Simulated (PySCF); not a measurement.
Gas-phase reaction: 2 SnCl3 + SnO2 → 3 SnCl2 + 2 O

Energies from PySCF, thermal terms from the rigid-rotor harmonic-oscillator model, ideal gas at 1 bar. † marks an energy on the PBE0/def2-TZVP geometry and frequencies; other levels use their own. Open shells (unrestricted): SnCl3 (multiplicity 2), O (multiplicity 3); the rest are closed-shell singlets. Spin-orbit splitting is ignored; it lowers the true energy and changes the entropy of O. B3LYP is the form with VWN-RPA correlation. Sn: scalar-relativistic def2 core potential, no spin-orbit coupling. SnCl3, SnO2: computed as isolated molecules; such fragments, hydroxides, amides, oligomers or adducts are transient or little studied in the gas.

| level | ΔH°(298 K), kJ |
|---|---|
| B3LYP/def2-TZVP† | 317 |
| BLYP/def2-TZVP† | ? |
| M06-2X/def2-TZVP† | 381 |
| PBE/def2-SVP | 413 |
| ωB97X-V/def2-TZVP† | ? |

Problem. Some entries are withheld; supply them.

Solution. 
- BLYP/def2-TZVP†, ΔH°(298 K), kJ: 389
- ωB97X-V/def2-TZVP†, ΔH°(298 K), kJ: 347
